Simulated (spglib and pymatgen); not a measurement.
DyZnPO: trigonal, a = 3.8999 Å, b = 3.8999 Å, c = 30.3827 Å, α = 90.00°, β = 90.00°, γ = 120.00°.

Question: Give the spacings of the planes (-1 -2 3) and (321) and the angle between them.

Answer: d(-1 -2 3) = 1.267 Å, d(321) = 0.775 Å, angle between normals 160.5°; both lie in the zone [-4 5 2].

Question: Give the spacings of the planes (332) and (2 -1 2) and the angle between them.

Answer: d(332) = 0.649 Å, d(2 -1 2) = 1.934 Å, angle between normals 59.9°; both lie in the zone [8 -2 -9].

Question: Compute d for (2 -1 1) and (011) and their interplanar angle.

Answer: d(2 -1 1) = 1.946 Å, d(011) = 3.357 Å, angle between normals 89.6°; both lie in the zone [-1 -1 1].

Structure: Materials Project mp-549728, relaxed with DFT. Analysis: spglib and pymatgen, 0.01 Å.
